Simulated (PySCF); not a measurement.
Gas-phase reaction: 2 AlCl + 4 NH2 ⇌ AlCl2NH2 + AlH3 + 3 NH

Computed with PySCF and rigid-rotor harmonic-oscillator thermochemistry at 1 bar. † marks an energy on the PBE0/def2-TZVP geometry and frequencies; other levels use their own. MP2 and CCSD(T) freeze the core. 6-31G* has spherical d functions here. Open shells (unrestricted): NH2 (multiplicity 2), NH (multiplicity 3); the rest are closed-shell singlets. AlCl2NH2, AlH3: computed as isolated molecules; such fragments, hydroxides, amides, oligomers or adducts are transient or little studied in the gas. MP2 isn't extrapolated to the basis-set limit; its ΔH°(298 K) is -2.6 kJ in def2-SVP and 42.0 kJ in def2-TZVPP. CCSD(T) isn't extrapolated to the basis-set limit; its ΔH°(298 K) is 22.2 kJ in def2-SVP and 53.6 kJ in def2-TZVPP. The harmonic model lacks anharmonicity and excited electronic states, which grow with temperature; levels with a mode under 35 cm⁻¹ are left out.

```json
[
 {"level": "CCSD(T)/def2-SVP†", "ΔE electronic, kJ": "49", "ΔH°(298 K), kJ": "22", "ΔS°(298 K), J/K": "-161", "ΔG°(2000 K), kJ": "288"},
 {"level": "CCSD(T)/def2-TZVPP†", "ΔE electronic, kJ": "80", "ΔH°(298 K), kJ": "54", "ΔS°(298 K), J/K": "-161", "ΔG°(2000 K), kJ": "320"},
 {"level": "HF/6-31G*", "ΔE electronic, kJ": "-98", "ΔH°(298 K), kJ": "-128", "ΔS°(298 K), J/K": "-165", "ΔG°(2000 K), kJ": "146"},
 {"level": "MP2/def2-TZVPP†", "ΔE electronic, kJ": "68", "ΔH°(298 K), kJ": "42", "ΔS°(298 K), J/K": "-161", "ΔG°(2000 K), kJ": "308"},
 {"level": "PBE/def2-SVP", "ΔE electronic, kJ": "124", "ΔH°(298 K), kJ": "100", "ΔS°(298 K), J/K": "-160", "ΔG°(2000 K), kJ": "362"},
 {"level": "PBE/def2-TZVP†", "ΔE electronic, kJ": "152", "ΔH°(298 K), kJ": "126", "ΔS°(298 K), J/K": "-161", "ΔG°(2000 K), kJ": "392"},
 {"level": "PBE0/def2-QZVP†", "ΔE electronic, kJ": "117", "ΔH°(298 K), kJ": "91", "ΔS°(298 K), J/K": "-161", "ΔG°(2000 K), kJ": "357"},
 {"level": "PBE0/def2-SVP†", "ΔE electronic, kJ": "84", "ΔH°(298 K), kJ": "58", "ΔS°(298 K), J/K": "-161", "ΔG°(2000 K), kJ": "324"},
 {"level": "PBE0/def2-TZVP", "ΔE electronic, kJ": "108", "ΔH°(298 K), kJ": "82", "ΔS°(298 K), J/K": "-161", "ΔG°(2000 K), kJ": "348"},
 {"level": "ωB97M-V/def2-TZVP†", "ΔE electronic, kJ": "105", "ΔH°(298 K), kJ": "79", "ΔS°(298 K), J/K": "-161", "ΔG°(2000 K), kJ": "345"},
 {"level": "ωB97X-V/def2-TZVP†", "ΔE electronic, kJ": "76", "ΔH°(298 K), kJ": "50", "ΔS°(298 K), J/K": "-161", "ΔG°(2000 K), kJ": "316"}
]
```
ΔH° is lowest at HF/6-31G* and highest at PBE/def2-TZVP†. No reference value is set beside these.
